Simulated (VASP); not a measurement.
# SrVO3: the relaxed cell at several levels, part 2 of 8

Aim: relax SrVO3 at several levels and hold each cell against experiment. The start is a cell from a database of measured crystal structures.

VASP 6.6.1, plane waves and PAW; the level of theory is named at each step.

Still holding for the runs below: The k-mesh is coarse for a metal.

So far. Step 2 (Magnetic order: ferromagnetic): The run ends ferromagnetic with a largest moment of 1.09 μB, and the mesh shows no gap.

**3. Magnetic order: antiferromagnetic, q = (0, 0, 1/2)**

This step: LDA, DFT+U (V d 4 eV), spin-polarised from an antiferromagnetic start; plane waves and PAW (Sr_sv, V_sv, O) (VASP 6.6.1).

System of this step: SrVO3. The structure is cubic, space group Pm-3m (No. 221). The conventional cell has a = 3.841 Å, b = 3.841 Å, c = 3.841 Å, α = 90.00°, β = 90.00°, γ = 90.00°. Sr has 12 O at 2.72 Å nearest. V has 6 O at 1.92 Å nearest. Nearest to O lie 2 V at 1.92 Å and 4 Sr at 2.72 Å. Nearest to O lie 2 V at 1.92 Å and 4 Sr at 2.72 Å. Farther neighbours and most contacts between anions are not listed.

Next, a pattern with opposite moments, which needs a doubled cell; q is given in the reciprocal vectors of the primitive cell.

Input file INCAR:

```
SYSTEM = SrVO3
PREC = Accurate
ENCUT = 520
EDIFF = 1E-06
NELM = 100
ISMEAR = -1
SIGMA = 0.05
LREAL = .FALSE.
ALGO = Normal
GGA = CA
NBANDS = 56
ISPIN = 2
MAGMOM = 0 0 2 -2 0 0 0 0 0 0
LDAU = .TRUE.
LDAUTYPE = 2
LDAUL = -1 2 -1
LDAUU = 0 4 0
LDAUJ = 0 0 0
LDAUPRINT = 1
LASPH = .TRUE.
LMAXMIX = 4
LORBIT = 11
LWAVE = .FALSE.
LCHARG = .FALSE.
KPAR = 8
ISIF = 2
```

Input file POSCAR:

```
SrVO3
1.0
    3.8409000000      0.0000000000      0.0000000000
    0.0000000000      3.8409000000      0.0000000000
    0.0000000000      0.0000000000      7.6818000000
Sr V O
2 2 6
Direct
    0.5000000000      0.5000000000      0.2500000000
    0.5000000000      0.5000000000      0.7500000000
    0.0000000000      0.0000000000      0.0000000000
    0.0000000000      0.0000000000      0.5000000000
    0.5000000000      0.0000000000      0.0000000000
    0.5000000000      0.0000000000      0.5000000000
    0.0000000000      0.5000000000      0.0000000000
    0.0000000000      0.5000000000      0.5000000000
    0.0000000000      0.0000000000      0.2500000000
    0.0000000000      0.0000000000      0.7500000000
```

Input file KPOINTS:

```
Automatic mesh
0
Gamma
6 6 3
0 0 0
```

PAW data sets: Sr_sv, V_sv and O (PBE family, release 64).

Run with:

```
$ mpirun -np 8 vasp_std
```

The program printed:

```text
[banner, memory and clock lines left out]
running    8 mpi-ranks, on    1 nodes
 distrk:  each k-point on    1 cores,    8 groups
 distr:  one band on    1 cores,    1 groups

 POSCAR found type information on POSCAR SrV O
 POSCAR found :  3 types and      10 ions
 [... a notice as in an earlier step ...]

 [... a notice as in an earlier step ...]

 LDA part: xc-table for (Slater(with rela. corr.)+CA(PZ))
 , standard interpolation
 POSCAR, INCAR and KPOINTS ok, starting setup
 FFT: planning ... GRIDC
 FFT: planning ... GRID_SOFT
 FFT: planning ... GRID
 WAVECAR not read
 entering main loop
       N       E                     dE             d eps       ncg     rms          rms(c)
DAV:   1     0.891548851769E+03    0.89155E+03   -0.43744E+04  4504   0.154E+03
DAV:   2    -0.266564548501E+02   -0.91821E+03   -0.87152E+03  5072   0.452E+02
DAV:   3    -0.971318969857E+02   -0.70475E+02   -0.69792E+02  5144   0.133E+02
DAV:   4    -0.100252005171E+03   -0.31201E+01   -0.31039E+01  7432   0.213E+01
DAV:   5    -0.100330344914E+03   -0.78340E-01   -0.78279E-01  6016   0.297E+00    0.566E+01
DAV:   6    -0.807834248835E+02    0.19547E+02   -0.11833E+02  5936   0.713E+01    0.253E+01
DAV:   7    -0.805895713900E+02    0.19385E+00   -0.24673E+01  5200   0.396E+01    0.246E+01
DAV:   8    -0.794638948075E+02    0.11257E+01   -0.47003E+00  5368   0.172E+01    0.393E+00
DAV:   9    -0.794475792909E+02    0.16316E-01   -0.45258E-01  5632   0.414E+00    0.169E+00
DAV:  10    -0.794417998439E+02    0.57794E-02   -0.31113E-02  6168   0.111E+00    0.846E-01
DAV:  11    -0.794407681791E+02    0.10317E-02   -0.99903E-03  5168   0.656E-01    0.277E-01
DAV:  12    -0.794410686180E+02   -0.30044E-03   -0.13913E-03  5792   0.218E-01    0.163E-01
DAV:  13    -0.794408965040E+02    0.17211E-03   -0.68072E-04  5176   0.197E-01    0.644E-02
DAV:  14    -0.794409333383E+02   -0.36834E-04   -0.19332E-04  6216   0.675E-02    0.332E-02
DAV:  15    -0.794409587445E+02   -0.25406E-04   -0.46427E-05  5672   0.242E-02    0.290E-02
DAV:  16    -0.794409977537E+02   -0.39009E-04   -0.11441E-04  5240   0.343E-02    0.269E-02
DAV:  17    -0.794410208341E+02   -0.23080E-04   -0.38057E-05  5192   0.185E-02    0.273E-02
DAV:  18    -0.794409447695E+02    0.76065E-04   -0.43893E-04  5312   0.568E-02    0.284E-02
DAV:  19    -0.794408311124E+02    0.11366E-03   -0.73071E-04  5328   0.749E-02    0.341E-02
DAV:  20    -0.794411144001E+02   -0.28329E-03   -0.46261E-03  5368   0.198E-01    0.326E-02
DAV:  21    -0.794418071324E+02   -0.69273E-03   -0.27808E-03  5248   0.198E-01    0.918E-02
DAV:  22    -0.794409767305E+02    0.83040E-03   -0.68828E-03  5336   0.285E-01    0.355E-02
DAV:  23    -0.794410902014E+02   -0.11347E-03   -0.49773E-04  4976   0.854E-02    0.263E-02
DAV:  24    -0.794410273708E+02    0.62831E-04   -0.17091E-04  5256   0.439E-02    0.211E-02
DAV:  25    -0.794409887156E+02    0.38655E-04   -0.11786E-04  5144   0.329E-02    0.199E-02
DAV:  26    -0.794409203160E+02    0.68400E-04   -0.31761E-04  5280   0.509E-02    0.226E-02
DAV:  27    -0.794408239381E+02    0.96378E-04   -0.41056E-04  5240   0.580E-02    0.322E-02
DAV:  28    -0.794408854403E+02   -0.61502E-04   -0.94127E-05  4832   0.396E-02    0.269E-02
DAV:  29    -0.794408170901E+02    0.68350E-04   -0.10088E-04  5336   0.385E-02    0.341E-02
DAV:  30    -0.794408481584E+02   -0.31068E-04   -0.16043E-05  3736   0.175E-02    0.308E-02
[...]
DAV:  37    -0.794408380895E+02    0.31728E-04   -0.23079E-05  4376   0.195E-02    0.339E-02
DAV:  38    -0.794409332938E+02   -0.95204E-04   -0.42874E-04  5512   0.645E-02    0.235E-02
DAV:  39    -0.794409746045E+02   -0.41311E-04   -0.13659E-04  5080   0.380E-02    0.198E-02
DAV:  40    -0.794410479679E+02   -0.73363E-04   -0.34946E-04  5368   0.578E-02    0.218E-02
DAV:  41    -0.794410934152E+02   -0.45447E-04   -0.91752E-05  5296   0.325E-02    0.261E-02
DAV:  42    -0.794411066343E+02   -0.13219E-04   -0.66326E-06  4544   0.851E-03    0.271E-02
DAV:  43    -0.794411843128E+02   -0.77678E-04   -0.10052E-04  5224   0.381E-02    0.349E-02
DAV:  44    -0.794411245886E+02    0.59724E-04   -0.54504E-05  4904   0.312E-02    0.295E-02
DAV:  45    -0.794410604968E+02    0.64092E-04   -0.12642E-04  5376   0.395E-02    0.235E-02
DAV:  46    -0.794409923683E+02    0.68128E-04   -0.28464E-04  5352   0.513E-02    0.198E-02
DAV:  47    -0.794409407261E+02    0.51642E-04   -0.20998E-04  5176   0.425E-02    0.208E-02
DAV:  48    -0.794409401210E+02    0.60510E-06   -0.67834E-06  4672   0.111E-02
   1 F= -.79440940E+02 E0= -.79421896E+02  d E =-.380878E-01  mag=    -0.0000
```

Run time: 72 s. Hardware: 8 MPI ranks of Intel Xeon 6975P-C (Granite Rapids), shared host; peak memory 2.7 GiB.

Parts of OUTCAR (step 3):

```text
  LATTYP: Found a simple tetragonal cell.
 ALAT       =     3.8409000000
 C/A-ratio  =     2.0000000000

 Subroutine GETGRP returns: Found 16 space group operations
 (whereof 16 operations were pure point group operations)

The static configuration has the point symmetry D_4h.

 Found     20 irreducible k-points:

   k-points           NKPTS =     20   k-points in BZ     NKDIM =     20   number of bands    NBANDS=     56

   dimension x,y,z NGX =    30 NGY =   30 NGZ =   60
   dimension x,y,z NGXF=    60 NGYF=   60 NGZF=  120

   ENCUT  =  520.0 eV  38.22 Ry    6.18 a.u.   7.14  7.14 14.28*2*pi/ulx,y,z

   NELECT =      82.0000    total number of electrons

atom =   3  type =  2  l = 2

 onsite density matrix

spin component  1

  0.3650 -0.0000 -0.0000  0.0000  0.0000
 -0.0000  0.4627 -0.0000  0.0000  0.0000
 -0.0000 -0.0000  0.3178 -0.0000 -0.0000
  0.0000  0.0000 -0.0000  0.4627 -0.0000
  0.0000  0.0000 -0.0000 -0.0000  0.3163

spin component  2

  0.1150  0.0000  0.0000 -0.0000  0.0000
  0.0000  0.1443  0.0000 -0.0000  0.0000
  0.0000  0.0000  0.2890  0.0000 -0.0000
 -0.0000 -0.0000  0.0000  0.1443  0.0000
  0.0000  0.0000 -0.0000  0.0000  0.2911

 occupancies and eigenvectors

  o =  0.1150  v =  0.0000  0.0000  0.0000  0.0000  0.0000  1.0000  0.0000  0.0000  0.0000  0.0000      0.0000  0.0000  0.0000  0.0000  0.0000  0.0000  0.0000  0.0000  0.0000  0.0000
  o =  0.1443  v =  0.0000  0.0000  0.0000  0.0000  0.0000  0.0000 -0.9994  0.0000  0.0348  0.0000      0.0000  0.0000  0.0000  0.0000  0.0000  0.0000  0.0000  0.0000  0.0000  0.0000
  o =  0.1443  v =  0.0000  0.0000  0.0000  0.0000  0.0000  0.0000 -0.0348 -0.0000 -0.9994 -0.0000      0.0000  0.0000  0.0000  0.0000  0.0000  0.0000  0.0000  0.0000  0.0000  0.0000
  o =  0.2890  v =  0.0000  0.0000  0.0000  0.0000  0.0000  0.0000 -0.0000 -1.0000 -0.0000 -0.0000      0.0000  0.0000  0.0000  0.0000  0.0000  0.0000  0.0000  0.0000  0.0000  0.0000
  o =  0.2911  v =  0.0000  0.0000  0.0000  0.0000  0.0000  0.0000  0.0000 -0.0000 -0.0000  1.0000      0.0000  0.0000  0.0000  0.0000  0.0000  0.0000  0.0000  0.0000  0.0000  0.0000
  o =  0.3163  v =  0.0000  0.0000 -0.0000  0.0000 -1.0000  0.0000  0.0000  0.0000  0.0000  0.0000      0.0000  0.0000  0.0000  0.0000  0.0000  0.0000  0.0000  0.0000  0.0000  0.0000
  o =  0.3178  v =  0.0000  0.0000 -1.0000  0.0000  0.0000  0.0000  0.0000  0.0000  0.0000  0.0000      0.0000  0.0000  0.0000  0.0000  0.0000  0.0000  0.0000  0.0000  0.0000  0.0000
  o =  0.3650  v =  1.0000  0.0000  0.0000  0.0000  0.0000  0.0000  0.0000  0.0000  0.0000  0.0000      0.0000  0.0000  0.0000  0.0000  0.0000  0.0000  0.0000  0.0000  0.0000  0.0000
  o =  0.4627  v =  0.0000  0.7217  0.0000  0.6922  0.0000  0.0000  0.0000  0.0000  0.0000  0.0000      0.0000  0.0000  0.0000  0.0000  0.0000  0.0000  0.0000  0.0000  0.0000  0.0000
  o =  0.4627  v =  0.0000  0.6922  0.0000 -0.7217  0.0000  0.0000  0.0000  0.0000  0.0000  0.0000      0.0000  0.0000  0.0000  0.0000  0.0000  0.0000  0.0000  0.0000  0.0000  0.0000

atom =   4  type =  2  l = 2

 onsite density matrix

spin component  1

  0.1150 -0.0000 -0.0000  0.0000 -0.0000
 -0.0000  0.1443  0.0000  0.0000 -0.0000
 -0.0000  0.0000  0.2890  0.0000 -0.0000
  0.0000  0.0000  0.0000  0.1443  0.0000
 -0.0000 -0.0000 -0.0000  0.0000  0.2911

spin component  2

  0.3650  0.0000 -0.0000 -0.0000 -0.0000
  0.0000  0.4627  0.0000  0.0000  0.0000
 -0.0000  0.0000  0.3178  0.0000 -0.0000
 -0.0000  0.0000  0.0000  0.4627 -0.0000
 -0.0000  0.0000 -0.0000 -0.0000  0.3163

 occupancies and eigenvectors

  o =  0.1150  v =  1.0000  0.0000  0.0000  0.0000  0.0000  0.0000  0.0000  0.0000  0.0000  0.0000      0.0000  0.0000  0.0000  0.0000  0.0000  0.0000  0.0000  0.0000  0.0000  0.0000
  o =  0.1443  v =  0.0000 -0.9999 -0.0000 -0.0171  0.0000  0.0000  0.0000  0.0000  0.0000  0.0000      0.0000  0.0000  0.0000  0.0000  0.0000  0.0000  0.0000  0.0000  0.0000  0.0000
  o =  0.1443  v =  0.0000 -0.0171 -0.0000  0.9999 -0.0000  0.0000  0.0000  0.0000  0.0000  0.0000      0.0000  0.0000  0.0000  0.0000  0.0000  0.0000  0.0000  0.0000  0.0000  0.0000
  o =  0.2890  v =  0.0000  0.0000 -1.0000 -0.0000 -0.0000  0.0000  0.0000  0.0000  0.0000  0.0000      0.0000  0.0000  0.0000  0.0000  0.0000  0.0000  0.0000  0.0000  0.0000  0.0000
  o =  0.2911  v =  0.0000  0.0000 -0.0000  0.0000  1.0000  0.0000  0.0000  0.0000  0.0000  0.0000      0.0000  0.0000  0.0000  0.0000  0.0000  0.0000  0.0000  0.0000  0.0000  0.0000
  o =  0.3163  v =  0.0000  0.0000  0.0000  0.0000  0.0000  0.0000  0.0000  0.0000 -0.0000  1.0000      0.0000  0.0000  0.0000  0.0000  0.0000  0.0000  0.0000  0.0000  0.0000  0.0000
  o =  0.3178  v =  0.0000  0.0000  0.0000  0.0000  0.0000  0.0000 -0.0000  1.0000  0.0000 -0.0000      0.0000  0.0000  0.0000  0.0000  0.0000  0.0000  0.0000  0.0000  0.0000  0.0000
  o =  0.3650  v =  0.0000  0.0000  0.0000  0.0000  0.0000  1.0000  0.0000  0.0000  0.0000  0.0000      0.0000  0.0000  0.0000  0.0000  0.0000  0.0000  0.0000  0.0000  0.0000  0.0000
  o =  0.4627  v =  0.0000  0.0000  0.0000  0.0000  0.0000  0.0000 -0.9982  0.0000 -0.0603  0.0000      0.0000  0.0000  0.0000  0.0000  0.0000  0.0000  0.0000  0.0000  0.0000  0.0000
  o =  0.4627  v =  0.0000  0.0000  0.0000  0.0000  0.0000  0.0000  0.0603 -0.0000 -0.9982 -0.0000      0.0000  0.0000  0.0000  0.0000  0.0000  0.0000  0.0000  0.0000  0.0000  0.0000

 E-fermi :   5.6040

 spin component 1
 k-point     1 :       0.0000    0.0000    0.0000
  band No.  band energies     occupation
    ...
     39       3.5804      1.00000
     40       3.6155      1.00000
     41       4.5470      1.00000
     42       4.9096      1.00000
     43       4.9096      1.00000
     44       6.2135      0.00001
     45       7.0523      0.00000
     46       7.4731      0.00000
     47       7.5115      0.00000
     48       7.5115      0.00000
    ...

 k-point     2 :       0.1667    0.0000    0.0000
  band No.  band energies     occupation
    ...
     39       3.4168      1.00000
     40       3.4284      1.00000
     41       4.9266      1.00000
     42       5.2272      0.99947
     43       5.4398      0.96387
     44       6.7139      0.00000
     45       7.3578      0.00000
     46       7.5179      0.00000
     47       7.6001      0.00000
     48       7.8660      0.00000
    ...

 k-point     3 :       0.3333    0.0000    0.0000
  band No.  band energies     occupation
    ...
     37       2.3282      1.00000
     38       3.2287      1.00000
     39       3.2312      1.00000
     40       3.6972      1.00000
     41       4.9649      1.00000
     42       6.1330      0.00003
     43       6.1365      0.00002
     44       7.4088      0.00000
     45       7.5360      0.00000
     46       7.5680      0.00000
    ...

 k-point     4 :       0.5000    0.0000    0.0000
  band No.  band energies     occupation
    ...
     37       2.3438      1.00000
     38       3.1513      1.00000
     39       3.1593      1.00000
     40       3.9535      1.00000
     41       4.9857      1.00000
     42       6.4307      0.00000
     43       6.5204      0.00000
     44       7.4168      0.00000
     45       7.5474      0.00000
     46       7.9623      0.00000
    ...

  Total       -3.8687853     -3.8687853     -1.0949689      0.0000000     -0.0000000      0.0000000
  in kB      -54.6960818    -54.6960818    -15.4804430      0.0000000     -0.0000000      0.0000000
  external PRESSURE =     -41.6242022 kB  Pullay stress =       0.0000000 kB

  energy-cutoff  :      520.00
  volume of cell :      113.33
      direct lattice vectors                 reciprocal lattice vectors
     3.840900000  0.000000000  0.000000000     0.260355646  0.000000000  0.000000000
     0.000000000  3.840900000  0.000000000     0.000000000  0.260355646  0.000000000
     0.000000000  0.000000000  7.681800000     0.000000000  0.000000000  0.130177823

 POSITION                                       TOTAL-FORCE (eV/Angst)
 -----------------------------------------------------------------------------------
      1.92045      1.92045      1.92045        -0.000000     -0.000000      0.000000
      1.92045      1.92045      5.76135        -0.000000     -0.000000     -0.000000
      0.00000      0.00000      0.00000        -0.000000     -0.000000      0.000000
      0.00000      0.00000      3.84090        -0.000000     -0.000000     -0.000000
      1.92045      0.00000      0.00000        -0.000000      0.000000      0.000000
      1.92045      0.00000      3.84090        -0.000000      0.000000      0.000000
      0.00000      1.92045      0.00000         0.000000     -0.000000      0.000000
      0.00000      1.92045      3.84090         0.000000     -0.000000      0.000000
      0.00000      0.00000      1.92045        -0.000000      0.000000      0.000000
      0.00000      0.00000      5.76135        -0.000000      0.000000      0.000000
 -----------------------------------------------------------------------------------
    total drift:                                0.000000     -0.000000      0.000000

  FREE ENERGIE OF THE ION-ELECTRON SYSTEM (eV)
  ---------------------------------------------------
  free  energy   TOTEN  =       -79.4409401210 eV

  energy  without entropy=      -79.4028523183  energy(sigma->0) =      -79.42189622

 total charge
# of ion       s       p       d       tot
------------------------------------------
    1        1.997   5.740   0.228   7.965
    2        1.997   5.740   0.228   7.965
    3        2.298   6.371   2.871  11.540
    4        2.298   6.371   2.871  11.540
    5        1.550   3.469   0.000   5.019
    6        1.550   3.469   0.000   5.019
    7        1.550   3.469   0.000   5.019
    8        1.550   3.469   0.000   5.019
    9        1.549   3.476   0.000   5.025
   10        1.549   3.476   0.000   5.025
--------------------------------------------------
tot         17.887  45.051   6.199  69.137

 magnetization (x)
# of ion       s       p       d       tot
------------------------------------------
    1        0.000   0.000   0.000   0.000
    2        0.000   0.000   0.000   0.000
    3        0.006   0.008   0.938   0.951
    4       -0.006  -0.008  -0.938  -0.951
    5       -0.002  -0.055   0.000  -0.057
    6        0.002   0.055   0.000   0.057
    7       -0.002  -0.055   0.000  -0.057
    8        0.002   0.055   0.000   0.057
    9        0.000   0.000   0.000   0.000
   10        0.000   0.000   0.000   0.000
--------------------------------------------------
tot          0.000   0.000   0.000   0.000

[... 6 further parts left out ...]
```

At this level the cell is under a tension of 4.2 GPa, so at these settings it is away from equilibrium.

This step gave:

| Item | Value |
| --- | --- |
| SCF cycles | 48 |
| electrons | 82 |
| bands | 56 |
| symmetry operations | 16 |
| free energy (TOTEN) | -79.4409 eV |
| energy at zero smearing | -79.4219 eV |
| Fermi energy | 5.604 eV |
| pressure | -4.162 GPa |

Spin moment in the PAW sphere by atom:

| atom | spin moment in the PAW sphere (μB) |
| --- | --- |
| Sr1 | 0.000 |
| Sr2 | 0.000 |
| V3 | 0.951 |
| V4 | -0.951 |
| O5 | -0.057 |
| O6 | 0.057 |
| O7 | -0.057 |
| O8 | 0.057 |
| O9 | 0.000 |
| O10 | 0.000 |

The energy lies +4.8 meV an atom from the first pattern. The run ends antiferromagnetic with a largest moment of 0.95 μB, and the mesh shows no gap.

(Part 2 of 8 ends here.)

[Lines on the potential files, build, host, timing and source positions are cut from VASP's logs without a mark.]

[Logs are printed without paths, hosts, clocks, repeated set-up lines and the standing remarks that a program may print on its own settings, such as how far it seeks lower states.]

[Hosts, paths, dates, database ids (printed as entryN), source tags and the programs' standing remarks are cut or masked in the printed files.]

[A measured line is paired with the nearest computed mode of its activity, which favours agreement.]

[In band tables of VASP the shares of atoms and orbitals are scaled to a sum of 1 inside the atoms' spheres.]
